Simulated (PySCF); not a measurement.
Gas-phase reaction: 2 WF6 + N2 + H2 ⇌ 2 WF4NH + 4 F

Computed with PySCF (xtb for GFN2) and rigid-rotor harmonic-oscillator thermochemistry at 1 bar. † marks an energy on the PBE0/def2-TZVP geometry and frequencies; other levels use their own. MP2 freezes the core. Open shells (unrestricted): F (multiplicity 2, electronic degeneracy 6); the rest are closed-shell singlets. GFN2 has no spin-polarisation term. Spin-orbit splitting is ignored; it lowers the true energy and changes the entropy of F. B3LYP is the form with VWN-RPA correlation. W: scalar-relativistic def2 core potential, no spin-orbit coupling. WF4NH: computed as isolated molecules; such fragments, hydroxides, amides, oligomers or adducts are transient or little studied in the gas. MP2 isn't extrapolated to the basis-set limit; its ΔH°(298 K) is 1479.5 kJ in def2-SVP and 1530.1 kJ in def2-TZVPP. The harmonic model lacks anharmonicity and excited electronic states, which grow with temperature; levels with a mode under 35 cm⁻¹ are left out. Soft modes under 120 cm⁻¹ make the harmonic entropy rough for WF4NH.

ΔH° and ΔS° at 298 K: B3LYP/def2-TZVP† 1518 kJ, 309 J/K; BLYP/def2-TZVP† 1598 kJ, 309 J/K; GFN2-xTB 1856 kJ, 289 J/K; HF/def2-TZVP† 1017 kJ, 309 J/K; MP2/def2-TZVPP† 1530 kJ, 309 J/K; PBE0/def2-TZVP 1481 kJ, 309 J/K.

**Question.** With the heat capacities included, give log10 K (1 bar) at 800, 1000, 1200, 1400, 2000 K from B3LYP/def2-TZVP†, BLYP/def2-TZVP†, GFN2-xTB, HF/def2-TZVP†, MP2/def2-TZVPP†, PBE0/def2-TZVP.

**Answer.** 
| T (K) | B3LYP/def2-TZVP† | BLYP/def2-TZVP† | GFN2-xTB | HF/def2-TZVP† | MP2/def2-TZVPP† | PBE0/def2-TZVP |
|---|---|---|---|---|---|---|
| 800 | -82.8 | -88.1 | -106.2 | -50.2 | -83.7 | -80.4 |
| 1000 | -63.0 | -67.2 | -82.0 | -36.8 | -63.6 | -61.0 |
| 1200 | -49.7 | -53.2 | -65.8 | -27.9 | -50.3 | -48.1 |
| 1400 | -40.2 | -43.3 | -54.2 | -21.6 | -40.7 | -38.9 |
| 2000 | -23.2 | -25.3 | -33.4 | -10.1 | -23.5 | -22.2 |
